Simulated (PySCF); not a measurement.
Al(AsH2)(F)(OMe) (CH₅AlAsFO), SMILES C[O][Al]([F])[AsH2].

Coordinates come from a B3LYP-D3(BJ)/def2-SVP optimisation. The structure was generated by enumeration; whether it is a known compound was not checked. Other conformers were not sampled.

Computed with HF/def2-TZVP in PySCF.

```yaml
total_energy: -2691.44132 hartree
highest_occupied_level: -9.97 eV
lowest_empty_level: 2.18 eV
orbital_gap: 12.15 eV
dipole_moment: 0.266 e·Å
quadrupole, principal values (traceless, Buckingham form, about the centre of nuclear charge): -9.98, 3.53, 6.46 D·Å
mean_static_polarisability: 66.1 bohr³ (9.79 Å³)
polarisability_principal_values: 56.7, 60.7, 80.8 bohr³
```
